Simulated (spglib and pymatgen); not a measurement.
Simulated powder pattern, Fe Kα, λ = 1.93735 Å (kinematic, ideal powder, no thermal factors, no anomalous dispersion; the 14 strongest lines at most, above 1 %, up to 2θ = 90°):

```tsv
2θ (°)	I/Imax (%)
22.40	7.6
31.08	100
33.88	8.2
37.07	81
38.65	18
45.73	14
48.10	24
51.09	10
53.44	29
60.27	24
63.11	29
72.91	14
74.72	13
78.96	9.4
```

Task: To which candidate does the pattern belong?
A) CsBrF, I4/mmm (No. 139), a = b = 4.3091 Å, c = 19.9457 Å, α = β = γ = 90.00°
B) SrBrF, P4/nmm, origin choice 1 (No. 129), a = b = 4.2239 Å, c = 7.3816 Å, α = β = γ = 90.00°
C) NaBrF4, I4/mcm (No. 140), a = b = 5.6860 Å, c = 10.3225 Å, α = β = γ = 90.00°
D) Cs2MnF4, I4/mmm (No. 139), a = b = 4.3328 Å, c = 14.6372 Å, α = β = γ = 90.00°

Result: A, CsBrF, I4/mmm (No. 139), a = b = 4.3091 Å, c = 19.9457 Å, α = β = γ = 90.00°

Other candidates: Cs2MnF4, DFT-relaxed, Materials Project mp-1206528; NaBrF4, DFT-relaxed, Materials Project mp-1210052; SrBrF, DFT-relaxed, Materials Project mp-23024.

The structure is the DFT-relaxed one (GGA, GGA+U or r2SCAN) of Materials Project entry mp-22935. Analysis: spglib and pymatgen, 0.01 Å.
